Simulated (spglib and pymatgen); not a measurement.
TaSb2: monoclinic, a = 10.2753 Å, b = 3.6978 Å, c = 8.3580 Å, α = 90.00°, β = 120.53°, γ = 90.00°.

Task: Compute d for (-2 1 1) and (203) and their interplanar angle.

Result: d(-2 1 1) = 2.993 Å, d(203) = 1.767 Å, angle between normals 97.6°; both lie in the zone [3 8 -2].

Task: Compute d for (2 1 -2) and (1 1 -1) and their interplanar angle.

Result: d(2 1 -2) = 2.696 Å, d(1 1 -1) = 3.347 Å, angle between normals 18.0°; both lie in the zone [101].

Task: Give the spacings of the planes (1 -1 3) and (2 2 -1) and the angle between them.

Result: d(1 -1 3) = 1.804 Å, d(2 2 -1) = 1.738 Å, angle between normals 115.8°; both lie in the zone [-5 7 4].

The structure is the DFT-relaxed one (GGA, GGA+U or r2SCAN) of Materials Project entry mp-11697. (spglib and pymatgen; tolerance 0.01 Å.)
